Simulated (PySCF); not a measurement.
Gas-phase reaction: 2 SiH + 3 HCl → H₃SiSiCl₃ + H₂

Energies from PySCF (xtb for GFN2), thermal terms from the rigid-rotor harmonic-oscillator model, ideal gas at 1 bar. † marks an energy on the PBE0/def2-TZVP geometry and frequencies; other levels use their own. CCSD(T) freezes the core. 6-31G* has spherical d functions here. Open shells (unrestricted): SiH (multiplicity 2, electronic degeneracy 4); the rest are closed-shell singlets. GFN2 has no spin-polarisation term. Spin-orbit splitting is ignored; it lowers the true energy and changes the entropy of SiH. B3LYP is the form with VWN-RPA correlation. H₃SiSiCl₃: computed as isolated molecules; such fragments, hydroxides, amides, oligomers or adducts are transient or little studied in the gas. CCSD(T) isn't extrapolated to the basis-set limit. The harmonic model lacks anharmonicity and excited electronic states, which grow with temperature; levels with a mode under 35 cm⁻¹ are left out. Internal rotation in H₃SiSiCl₃ is treated as a harmonic vibration of one conformer, which makes the entropy rough.

| level | ΔE electronic, kJ | ΔH°(298 K), kJ | ΔS°(298 K), J/K | ΔG°(2000 K), kJ |
|---|---|---|---|---|
| B3LYP/def2-TZVP† | -883 | -864 | -450 | -12 |
| BLYP/def2-TZVP† | -853 | -835 | -450 | 18 |
| CCSD(T)/def2-SVP† | -846 | -828 | -450 | 25 |
| GFN2-xTB | -938 | -915 | -429 | -109 |
| HF/6-31G* | -794 | -774 | -458 | 99 |
| HF/def2-TZVP† | -793 | -774 | -450 | 78 |
| PBE/def2-SVP | -925 | -907 | -448 | -59 |
| PBE0/def2-QZVP† | -926 | -908 | -450 | -55 |
| PBE0/def2-TZVP | -937 | -918 | -450 | -66 |
ΔH° is lowest at PBE0/def2-TZVP and highest at HF/6-31G*. No reference value is set beside these.
